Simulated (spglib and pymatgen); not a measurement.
NdAlNi$_{4}$ in Cmmm

```cif
data_Al2Nd2Ni8
_chemical_formula_sum 'Nd2 Al2 Ni8'
_space_group_name_H-M_alt 'Cmmm'
_space_group_IT_number 65
_space_group_name_Hall '-C 2 2'
_cell_length_a 5.07340
_cell_length_b 8.46088
_cell_length_c 4.00106
_cell_angle_alpha 90.000
_cell_angle_beta 90.000
_cell_angle_gamma 90.000
loop_
_space_group_symop_operation_xyz
  'x, y, z'
  '-x, -y, -z'
  '-x, -y, z'
  'x, y, -z'
  'x, -y, -z'
  '-x, y, z'
  '-x, y, -z'
  'x, -y, z'
  'x+1/2, y+1/2, z'
  '-x+1/2, -y+1/2, -z'
  '-x+1/2, -y+1/2, z'
  'x+1/2, y+1/2, -z'
  'x+1/2, -y+1/2, -z'
  '-x+1/2, y+1/2, z'
  '-x+1/2, y+1/2, -z'
  'x+1/2, -y+1/2, z'
loop_
_atom_site_label
_atom_site_type_symbol
_atom_site_symmetry_multiplicity
_atom_site_Wyckoff_symbol
_atom_site_fract_x
_atom_site_fract_y
_atom_site_fract_z
_atom_site_occupancy
Nd1 Nd 2 b 0.00000 0.50000 0.00000 1
Al1 Al 2 d 0.50000 0.50000 0.50000 1
Ni1 Ni 4 i 0.00000 0.16891 0.00000 1
Ni2 Ni 4 f 0.25000 0.25000 0.50000 1
```

Decompose the zone-centre vibrations into irreducible representations and say which are IR or Raman active.

Point group mmm, 6 atoms in the primitive cell, 18 modes. Γ = Ag + B1g + B3g + Au + 4B1u + 5B2u + 5B3u. Acoustic: B1u + B2u + B3u. IR active: 3B1u + 4B2u + 4B3u. Raman active: Ag + B1g + B3g. Silent: Au. (Labels as in phonopy's character tables, standard setting.)

Coordinates from mp-1220177 of the Materials Project (computed, not measured). (spglib and pymatgen; tolerance 0.01 Å.)
